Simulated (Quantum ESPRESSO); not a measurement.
# BaHfO3(001), BaO on both faces: a series in the number of cells, part 7 of 16

Aim: how the results for BaHfO3(001), BaO on both faces change with the number of cells.

Quantum ESPRESSO 7.5; plane-wave DFT, PBE, GBRV ultrasoft pseudopotentials.

So far. Step 11 (Electrostatic potential, 1 cells): The slope in the vacuum is 0.100 eV/Å for an applied 0.10 V/Å, as it should be.

### 13. Relaxation with pw.x, 2 cells

System of this step: BaHfO3(001), BaO on both faces, 2 cells. The cell holds 12 atoms: 3 Ba, 7 O and 2 Hf. Its edges and angles: a = 4.204 Å, b = 4.204 Å, c = 24.423 Å, α = 90.0°, β = 90.0°, γ = 90.0°. It derives from BaHfO3. Vacuum lies along c.

Input file m1.relax.in:

```
&control
  prefix = 'm1.relax'
  outdir = './out'
  pseudo_dir = './pseudo'
  nstep = 90
  forc_conv_thr = 6e-05
  calculation = 'relax'
  etot_conv_thr = 1e-07
/
&system
  ibrav = 0
  nat = 12
  ntyp = 3
  ecutwfc = 40
  ecutrho = 200
  occupations = 'fixed'
/
&electrons
  conv_thr = 1e-10
  mixing_beta = 0.4
  electron_maxstep = 120
/
&ions
/
ATOMIC_SPECIES
  Ba  137.3270  ba_pbe_v1.uspp.F.UPF
  O   15.9990  o_pbe_v1.2.uspp.F.UPF
  Hf  178.4900  hf_pbe_v1.uspp.F.UPF
CELL_PARAMETERS angstrom
  4.20402568300000 0.00000000000000 0.00000000000000
  0.00000000000000 4.20402568300000 0.00000000000000
  0.00000000000000 0.00000000000000 24.42338730123809
ATOMIC_POSITIONS crystal
  Ba  0.000000000000 0.000000000000 0.327868852459
  O   0.500000000000 0.500000000000 0.327868852459
  Hf  0.500000000000 0.500000000000 0.413934426230
  O   0.500000000000 0.000000000000 0.413934426230
  O   0.000000000000 0.500000000000 0.413934426230
  Ba  0.000000000000 0.000000000000 0.500000000000
  O   0.500000000000 0.500000000000 0.500000000000
  Hf  0.500000000000 0.500000000000 0.586065573770
  O   0.500000000000 0.000000000000 0.586065573770
  O   0.000000000000 0.500000000000 0.586065573770
  Ba  0.000000000000 0.000000000000 0.672131147541
  O   0.500000000000 0.500000000000 0.672131147541
K_POINTS automatic
  4 4 1 0 0 0
```

The run is started by

```bash
OMP_NUM_THREADS=1 mpirun -n 8 pw.x -nk 1 -in m1.relax.in > m1.relax.out
```

Output:

```text
[banner, memory and clock lines left out]
Program PWSCF v.7.5 starts
[...]
Message from routine setup:
[...]
number of electrons       =        96.00
     number of Kohn-Sham states=           48
     kinetic-energy cutoff     =      40.0000  Ry
     charge density cutoff     =     200.0000  Ry
[...]
number of k points=     6
[...]
Dense  grid:   139131 G-vectors     FFT dimensions: (  36,  36, 216)
[...]
negative rho (up, down):  5.215E-01 0.000E+00
     Starting wfcs are   93 randomized atomic wfcs
[...]
negative rho (up, down):  5.036E-01 0.000E+00
[...]
estimated scf accuracy    <       5.09922818 Ry
[...]
negative rho (up, down):  4.977E-01 0.000E+00
[...]
estimated scf accuracy    <       1.01436062 Ry
[...]
negative rho (up, down):  4.940E-01 0.000E+00
[...]
estimated scf accuracy    <       0.12722788 Ry
[...]
negative rho (up, down):  4.925E-01 0.000E+00
[...]
estimated scf accuracy    <       0.02245076 Ry
[...]
negative rho (up, down):  4.940E-01 0.000E+00
[...]
estimated scf accuracy    <       0.00188820 Ry
[...]
negative rho (up, down):  4.942E-01 0.000E+00
[...]
estimated scf accuracy    <       0.00066111 Ry
[...]
negative rho (up, down):  4.942E-01 0.000E+00
[...]
estimated scf accuracy    <       0.00017243 Ry
[...]
negative rho (up, down):  4.942E-01 0.000E+00
[...]
estimated scf accuracy    <       0.00001188 Ry
[...]
negative rho (up, down):  4.941E-01 0.000E+00
[...]
estimated scf accuracy    <       0.00001434 Ry
[...]
negative rho (up, down):  4.941E-01 0.000E+00
[...]
estimated scf accuracy    <       0.00000082 Ry
[...]
negative rho (up, down):  4.941E-01 0.000E+00
[...]
estimated scf accuracy    <       0.00000105 Ry
[...]
negative rho (up, down):  4.941E-01 0.000E+00
[...]
estimated scf accuracy    <       0.00000006 Ry
[...]
negative rho (up, down):  4.941E-01 0.000E+00
[...]
estimated scf accuracy    <       0.00000006 Ry
[...]
negative rho (up, down):  4.941E-01 0.000E+00
[...]
estimated scf accuracy    <          3.3E-09 Ry
[...]
negative rho (up, down):  4.941E-01 0.000E+00
[...]
estimated scf accuracy    <          3.6E-09 Ry
[...]
negative rho (up, down):  4.941E-01 0.000E+00
[...]
highest occupied level (ev):     2.4125
!    total energy              =    -756.60367916 Ry
     estimated scf accuracy    <          9.1E-11 Ry
[...]
one-electron contribution =   -5072.74950774 Ry
     hartree contribution      =    2567.10979057 Ry
     xc contribution           =    -286.30485359 Ry
     ewald contribution        =    2035.34089160 Ry
     convergence has been achieved in  16 iterations
     negative rho (up, down):  4.941E-01 0.000E+00
[...]
Total force =     0.065644     Total SCF correction =     0.000031
[...]
negative rho (up, down):  4.950E-01 0.000E+00
[...]
negative rho (up, down):  4.949E-01 0.000E+00
[...]
estimated scf accuracy    <       0.00229218 Ry
[...]
negative rho (up, down):  4.949E-01 0.000E+00
[...]
estimated scf accuracy    <       0.00135069 Ry
[...]
negative rho (up, down):  4.948E-01 0.000E+00
[...]
estimated scf accuracy    <       0.00004831 Ry
[...]
negative rho (up, down):  4.948E-01 0.000E+00
[...]
estimated scf accuracy    <       0.00004088 Ry
[...]
negative rho (up, down):  4.948E-01 0.000E+00
[...]
estimated scf accuracy    <       0.00000218 Ry
[...]
negative rho (up, down):  4.948E-01 0.000E+00
[...]
estimated scf accuracy    <       0.00000041 Ry
[...]
negative rho (up, down):  4.948E-01 0.000E+00
[...]
estimated scf accuracy    <       0.00000018 Ry
[...]
negative rho (up, down):  4.948E-01 0.000E+00
[...]
estimated scf accuracy    <       0.00000003 Ry
[...]
negative rho (up, down):  4.948E-01 0.000E+00
[...]
estimated scf accuracy    <       0.00000001 Ry
[...]
negative rho (up, down):  4.948E-01 0.000E+00
[...]
estimated scf accuracy    <          1.1E-09 Ry
[...]
negative rho (up, down):  4.948E-01 0.000E+00
[...]
estimated scf accuracy    <          7.0E-10 Ry
[...]
negative rho (up, down):  4.948E-01 0.000E+00
[...]
highest occupied level (ev):     2.3712
!    total energy              =    -756.60722831 Ry
     estimated scf accuracy    <          2.7E-11 Ry
[...]
one-electron contribution =   -5075.08951045 Ry
     hartree contribution      =    2568.29706931 Ry
     xc contribution           =    -286.31709869 Ry
     ewald contribution        =    2036.50231152 Ry
     convergence has been achieved in  12 iterations
     negative rho (up, down):  4.948E-01 0.000E+00
[...]
Total force =     0.046283     Total SCF correction =     0.000026
[...]
negative rho (up, down):  4.961E-01 0.000E+00
[...]
negative rho (up, down):  4.960E-01 0.000E+00
[...]
estimated scf accuracy    <       0.00209375 Ry
[...]
negative rho (up, down):  4.960E-01 0.000E+00
[...]
estimated scf accuracy    <       0.00117477 Ry
[...]
negative rho (up, down):  4.960E-01 0.000E+00
[...]
estimated scf accuracy    <       0.00003295 Ry
[...]
negative rho (up, down):  4.960E-01 0.000E+00
[...]
estimated scf accuracy    <       0.00002225 Ry
[...]
negative rho (up, down):  4.960E-01 0.000E+00
[...]
estimated scf accuracy    <       0.00000277 Ry
[...]
negative rho (up, down):  4.960E-01 0.000E+00
[...]
estimated scf accuracy    <       0.00000161 Ry
[...]
negative rho (up, down):  4.960E-01 0.000E+00
[...]
estimated scf accuracy    <       0.00000020 Ry
[...]
negative rho (up, down):  4.960E-01 0.000E+00
[...]
estimated scf accuracy    <       0.00000025 Ry
[...]
negative rho (up, down):  4.960E-01 0.000E+00
[...]
estimated scf accuracy    <          3.4E-09 Ry
[...]
negative rho (up, down):  4.960E-01 0.000E+00
[...]
estimated scf accuracy    <          1.2E-10 Ry
[...]
negative rho (up, down):  4.960E-01 0.000E+00
[...]
estimated scf accuracy    <          6.7E-10 Ry
[...]
negative rho (up, down):  4.960E-01 0.000E+00
[...]
highest occupied level (ev):     2.3216
!    total energy              =    -756.60984631 Ry
     estimated scf accuracy    <          8.6E-12 Ry
[...]
one-electron contribution =   -5080.04730085 Ry
     hartree contribution      =    2570.66135921 Ry
     xc contribution           =    -286.33100850 Ry
     ewald contribution        =    2039.10710382 Ry
     convergence has been achieved in  12 iterations
[...]
estimated scf accuracy    <       0.00008249 Ry
[...]
negative rho (up, down):  4.959E-01 0.000E+00
[...]
estimated scf accuracy    <       0.00003543 Ry
[...]
negative rho (up, down):  4.959E-01 0.000E+00
[...]
estimated scf accuracy    <       0.00000242 Ry
[...]
negative rho (up, down):  4.959E-01 0.000E+00
[...]
estimated scf accuracy    <       0.00000073 Ry
[...]
negative rho (up, down):  4.959E-01 0.000E+00
[...]
estimated scf accuracy    <       0.00000005 Ry
[...]
negative rho (up, down):  4.959E-01 0.000E+00
[...]
estimated scf accuracy    <       0.00000003 Ry
[...]
negative rho (up, down):  4.959E-01 0.000E+00
[...]
estimated scf accuracy    <          1.1E-09 Ry
[...]
negative rho (up, down):  4.959E-01 0.000E+00
[...]
estimated scf accuracy    <          5.8E-09 Ry
[...]
negative rho (up, down):  4.959E-01 0.000E+00
[...]
estimated scf accuracy    <          1.0E-10 Ry
[...]
negative rho (up, down):  4.959E-01 0.000E+00
[...]
highest occupied level (ev):     2.0986
!    total energy              =    -756.61398636 Ry
     estimated scf accuracy    <          1.2E-11 Ry
[...]
one-electron contribution =   -5111.04758852 Ry
     hartree contribution      =    2585.45399942 Ry
     xc contribution           =    -286.39690382 Ry
     ewald contribution        =    2055.37650656 Ry
     convergence has been achieved in  10 iterations
     negative rho (up, down):  4.959E-01 0.000E+00
[...]
Total force =     0.005412     Total SCF correction =     0.000003
[...]
negative rho (up, down):  4.962E-01 0.000E+00
[...]
negative rho (up, down):  4.962E-01 0.000E+00
[...]
estimated scf accuracy    <       0.00010971 Ry
[...]
negative rho (up, down):  4.962E-01 0.000E+00
[...]
estimated scf accuracy    <       0.00004102 Ry
[...]
negative rho (up, down):  4.961E-01 0.000E+00
[...]
estimated scf accuracy    <       0.00000270 Ry
[...]
negative rho (up, down):  4.961E-01 0.000E+00
[...]
estimated scf accuracy    <       0.00000075 Ry
[...]
negative rho (up, down):  4.961E-01 0.000E+00
[...]
estimated scf accuracy    <       0.00000006 Ry
[...]
negative rho (up, down):  4.961E-01 0.000E+00
[...]
estimated scf accuracy    <       0.00000002 Ry
[...]
negative rho (up, down):  4.961E-01 0.000E+00
[...]
estimated scf accuracy    <          9.5E-10 Ry
[...]
negative rho (up, down):  4.961E-01 0.000E+00
[...]
estimated scf accuracy    <          2.1E-09 Ry
[...]
negative rho (up, down):  4.961E-01 0.000E+00
[...]
highest occupied level (ev):     2.1034
!    total energy              =    -756.61404176 Ry
     estimated scf accuracy    <          1.5E-11 Ry
[...]
one-electron contribution =   -5115.40506166 Ry
     hartree contribution      =    2587.64407851 Ry
     xc contribution           =    -286.40490181 Ry
     ewald contribution        =    2057.55184320 Ry
     convergence has been achieved in   9 iterations
     negative rho (up, down):  4.961E-01 0.000E+00
[...]
Total force =     0.003462     Total SCF correction =     0.000006
[...]
negative rho (up, down):  4.962E-01 0.000E+00
[...]
negative rho (up, down):  4.962E-01 0.000E+00
[...]
estimated scf accuracy    <       0.00001140 Ry
[...]
negative rho (up, down):  4.962E-01 0.000E+00
[...]
estimated scf accuracy    <       0.00000481 Ry
[...]
negative rho (up, down):  4.962E-01 0.000E+00
[...]
estimated scf accuracy    <       0.00000017 Ry
[...]
negative rho (up, down):  4.961E-01 0.000E+00
[...]
estimated scf accuracy    <       0.00000008 Ry
[...]
negative rho (up, down):  4.961E-01 0.000E+00
[...]
estimated scf accuracy    <          4.5E-09 Ry
[...]
negative rho (up, down):  4.961E-01 0.000E+00
[...]
estimated scf accuracy    <          4.9E-10 Ry
[...]
negative rho (up, down):  4.961E-01 0.000E+00
[...]
estimated scf accuracy    <          5.5E-11 Ry
[...]
negative rho (up, down):  4.961E-01 0.000E+00
[...]
highest occupied level (ev):     2.1062
!    total energy              =    -756.61405150 Ry
     estimated scf accuracy    <          6.3E-12 Ry
[...]
one-electron contribution =   -5116.83167057 Ry
     hartree contribution      =    2588.37282304 Ry
     xc contribution           =    -286.40742691 Ry
     ewald contribution        =    2058.25222294 Ry
     convergence has been achieved in   8 iterations
     negative rho (up, down):  4.961E-01 0.000E+00
[...]
Total force =     0.002567     Total SCF correction =     0.000006
[...]
negative rho (up, down):  4.962E-01 0.000E+00
[...]
negative rho (up, down):  4.962E-01 0.000E+00
[...]
estimated scf accuracy    <       0.00001973 Ry
[...]
negative rho (up, down):  4.962E-01 0.000E+00
[...]
estimated scf accuracy    <       0.00000896 Ry
[...]
negative rho (up, down):  4.962E-01 0.000E+00
[...]
estimated scf accuracy    <       0.00000027 Ry
[...]
negative rho (up, down):  4.962E-01 0.000E+00
[...]
estimated scf accuracy    <       0.00000016 Ry
[...]
negative rho (up, down):  4.962E-01 0.000E+00
[...]
estimated scf accuracy    <       0.00000003 Ry
[...]
negative rho (up, down):  4.962E-01 0.000E+00
[...]
estimated scf accuracy    <       0.00000004 Ry
[...]
negative rho (up, down):  4.962E-01 0.000E+00
[...]
estimated scf accuracy    <          6.5E-09 Ry
[...]
negative rho (up, down):  4.962E-01 0.000E+00
[...]
estimated scf accuracy    <          3.8E-10 Ry
[...]
negative rho (up, down):  4.962E-01 0.000E+00
[...]
estimated scf accuracy    <          8.8E-11 Ry
[...]
negative rho (up, down):  4.962E-01 0.000E+00
[...]
highest occupied level (ev):     2.1090
!    total energy              =    -756.61406188 Ry
     estimated scf accuracy    <          1.1E-11 Ry
[...]
one-electron contribution =   -5118.86971476 Ry
     hartree contribution      =    2589.41120101 Ry
     xc contribution           =    -286.41031294 Ry
     ewald contribution        =    2059.25476481 Ry
     convergence has been achieved in  10 iterations
     negative rho (up, down):  4.962E-01 0.000E+00
[...]
Total force =     0.002105     Total SCF correction =     0.000009
[...]
negative rho (up, down):  4.962E-01 0.000E+00
[...]
negative rho (up, down):  4.962E-01 0.000E+00
[...]
estimated scf accuracy    <       0.00003535 Ry
[...]
negative rho (up, down):  4.962E-01 0.000E+00
[...]
estimated scf accuracy    <       0.00001665 Ry
[...]
negative rho (up, down):  4.962E-01 0.000E+00
[...]
estimated scf accuracy    <       0.00000052 Ry
[...]
negative rho (up, down):  4.962E-01 0.000E+00
[...]
estimated scf accuracy    <       0.00000024 Ry
[...]
negative rho (up, down):  4.962E-01 0.000E+00
[...]
estimated scf accuracy    <       0.00000001 Ry
[...]
negative rho (up, down):  4.962E-01 0.000E+00
[...]
estimated scf accuracy    <          7.5E-09 Ry
[...]
negative rho (up, down):  4.962E-01 0.000E+00
[...]
estimated scf accuracy    <          1.9E-09 Ry
[...]
negative rho (up, down):  4.962E-01 0.000E+00
[...]
estimated scf accuracy    <          1.4E-10 Ry
[...]
negative rho (up, down):  4.962E-01 0.000E+00
[...]
estimated scf accuracy    <          3.0E-11 Ry
[...]
negative rho (up, down):  4.962E-01 0.000E+00
[...]
estimated scf accuracy    <          1.6E-11 Ry
[...]
negative rho (up, down):  4.962E-01 0.000E+00
[...]
highest occupied level (ev):     2.1104
!    total energy              =    -756.61407198 Ry
     estimated scf accuracy    <          7.4E-13 Ry
[...]
one-electron contribution =   -5121.71913863 Ry
     hartree contribution      =    2590.85021185 Ry
     xc contribution           =    -286.41329474 Ry
     ewald contribution        =    2060.66814954 Ry
     convergence has been achieved in  11 iterations
     negative rho (up, down):  4.962E-01 0.000E+00
[...]
```

Run time: 4.4 min. Hardware: 8 MPI ranks of Arm Neoverse V2, shared host; peak memory 1.6 GiB; 35 min of CPU time.

The steps of the relaxation:

```
step  energy less that of the first step (eV)  largest force (eV/Å)
   1                                   0.0000                0.8980
   2                                  -0.0483                0.7083
   3                                  -0.0839                0.5793
   4                                  -0.1178                0.3612
   5                                  -0.1363                0.2060
   6                                  -0.1384                0.1264
   7                                  -0.1402                0.0916
   8                                  -0.1410                0.0440
   9                                  -0.1411                0.0274
  10                                  -0.1413                0.0221
  11                                  -0.1414                0.0335
  12                                  -0.1416                0.0431
  13                                  -0.1417                0.0317
  14                                  -0.1418                0.0098
  15                                  -0.1418                0.0012
  16                                  -0.1418                0.0000
```

The atoms that moved most (Å):

```
atom     dx     dy      dz  length
 Ba1  0.000  0.000   0.124   0.124
Ba11  0.000  0.000  -0.124   0.124
 Hf3  0.000  0.000  -0.043   0.043
 Hf8  0.000  0.000   0.043   0.043
  O5  0.000  0.000  -0.021   0.021
  O4  0.000  0.000  -0.021   0.021
  O9  0.000  0.000   0.021   0.021
 O10  0.000  0.000   0.021   0.021
```

The relaxation lowers the energy by 12 meV an atom.

This step gave:

- free energy: -10294.2593 eV
- valence top, on the run's zero: 2.101 eV

### 14. SCF with pw.x, 2 cells

Input file m1.f0.in:

```
&control
  prefix = 'm1.f0'
  outdir = './out'
  pseudo_dir = './pseudo'
  calculation = 'scf'
  tprnfor = .true.
  tefield = .true.
  dipfield = .true.
/
&system
  ibrav = 0
  nat = 12
  ntyp = 3
  ecutwfc = 40
  ecutrho = 200
  occupations = 'fixed'
  edir = 3
  emaxpos = 0.97
  eopreg = 0.04
  eamp = 0.0
  nbnd = 52
/
&electrons
  conv_thr = 1e-09
  mixing_beta = 0.4
  electron_maxstep = 120
  mixing_mode = 'plain'
/
ATOMIC_SPECIES
  Ba  137.3270  ba_pbe_v1.uspp.F.UPF
  O   15.9990  o_pbe_v1.2.uspp.F.UPF
  Hf  178.4900  hf_pbe_v1.uspp.F.UPF
CELL_PARAMETERS angstrom
  4.20402568300000 0.00000000000000 0.00000000000000
  0.00000000000000 4.20402568300000 0.00000000000000
  0.00000000000000 0.00000000000000 24.42338730123809
ATOMIC_POSITIONS crystal
  Ba  0.000000000000 0.000000000000 0.332954311500
  O   0.500000000000 0.500000000000 0.328214933500
  Hf  0.500000000000 0.500000000000 0.412158726200
  O   0.500000000000 0.000000000000 0.413085368400
  O   0.000000000000 0.500000000000 0.413085368400
  Ba  0.000000000000 0.000000000000 0.500000000000
  O   0.500000000000 0.500000000000 0.500000000000
  Hf  0.500000000000 0.500000000000 0.587841273800
  O   0.500000000000 0.000000000000 0.586914631600
  O   0.000000000000 0.500000000000 0.586914631600
  Ba  0.000000000000 0.000000000000 0.667045688500
  O   0.500000000000 0.500000000000 0.671785066500
K_POINTS automatic
  4 4 1 0 0 0
```

The run is started by

```bash
OMP_NUM_THREADS=1 mpirun -n 8 pw.x -nk 1 -in m1.f0.in > m1.f0.out
```

Output:

```text
[banner, memory and clock lines left out]
Program PWSCF v.7.5 starts
[...]
number of electrons       =        96.00
     number of Kohn-Sham states=           52
     kinetic-energy cutoff     =      40.0000  Ry
     charge density cutoff     =     200.0000  Ry
[...]
number of k points=    10
[...]
Dense  grid:   139131 G-vectors     FFT dimensions: (  36,  36, 216)
[...]
negative rho (up, down):  5.244E-01 0.000E+00
[...]
Starting wfcs are   93 randomized atomic wfcs
[...]
negative rho (up, down):  5.065E-01 0.000E+00
[...]
estimated scf accuracy    <       4.59930055 Ry
[...]
negative rho (up, down):  5.003E-01 0.000E+00
[...]
estimated scf accuracy    <       0.93592560 Ry
[...]
negative rho (up, down):  4.961E-01 0.000E+00
[...]
estimated scf accuracy    <       0.12240057 Ry
[...]
negative rho (up, down):  4.946E-01 0.000E+00
[...]
estimated scf accuracy    <       0.01914832 Ry
[...]
negative rho (up, down):  4.957E-01 0.000E+00
[...]
estimated scf accuracy    <       0.00196491 Ry
[...]
negative rho (up, down):  4.961E-01 0.000E+00
[...]
estimated scf accuracy    <       0.00046011 Ry
[...]
negative rho (up, down):  4.962E-01 0.000E+00
[...]
estimated scf accuracy    <       0.00005087 Ry
[...]
negative rho (up, down):  4.962E-01 0.000E+00
[...]
estimated scf accuracy    <       0.00004110 Ry
[...]
negative rho (up, down):  4.961E-01 0.000E+00
[...]
estimated scf accuracy    <       0.00000490 Ry
[...]
negative rho (up, down):  4.961E-01 0.000E+00
[...]
estimated scf accuracy    <       0.00002381 Ry
[...]
negative rho (up, down):  4.961E-01 0.000E+00
[...]
estimated scf accuracy    <       0.00000029 Ry
[...]
negative rho (up, down):  4.961E-01 0.000E+00
[...]
estimated scf accuracy    <       0.00000014 Ry
[...]
negative rho (up, down):  4.960E-01 0.000E+00
[...]
estimated scf accuracy    <       0.00000007 Ry
[...]
negative rho (up, down):  4.960E-01 0.000E+00
[...]
estimated scf accuracy    <          4.9E-09 Ry
[...]
negative rho (up, down):  4.960E-01 0.000E+00
[...]
Total length         44.3074 bohr
[...]
estimated scf accuracy    <          3.0E-09 Ry
[...]
negative rho (up, down):  4.960E-01 0.000E+00
[...]
Computed dipole along edir(3) :
        Dipole               -0.0000 Ry au,         -0.0000 Debye
        Dipole field         -0.0000 Ry au,
        Potential amp.        0.0000 Ry
        Total length         44.3074 bohr
[...]
highest occupied, lowest unoccupied level (ev):     2.1008    4.6185
!    total energy              =    -756.61409986 Ry
     estimated scf accuracy    <          5.5E-11 Ry
[...]
one-electron contribution =   -5131.79753234 Ry
     hartree contribution      =    2595.85953195 Ry
     xc contribution           =    -286.41894777 Ry
     ewald contribution        =    2065.74284830 Ry
     electric field correction =       0.00000000 Ry
     convergence has been achieved in  16 iterations
     negative rho (up, down):  4.960E-01 0.000E+00
[...]
Total force =     0.000004     Total SCF correction =     0.000010
[...]
```

The job ended after 40 s (8 MPI ranks; peak memory 1.6 GiB; 5.3 min of CPU time).

This step gave:

```
dipole along the normal              : 0 e·Å
conduction bottom, on the run's zero : 4.618 eV
gap by band count                    : 2.518 eV
```

[end of part 7 of 16]

[Logs are printed without paths, hosts, clocks, repeated set-up lines and the standing remarks that a program may print on its own settings, such as how far it seeks lower states.]

[Hosts, paths, dates, database ids (printed as entryN), source tags and the programs' standing remarks are cut or masked in the printed files.]

[Maps of the electrostatic potential energy from the unnamed code leave out the sawtooth potential of an applied field or a dipole correction, so their vacuum need not be flat; planar profiles and work functions include it.]
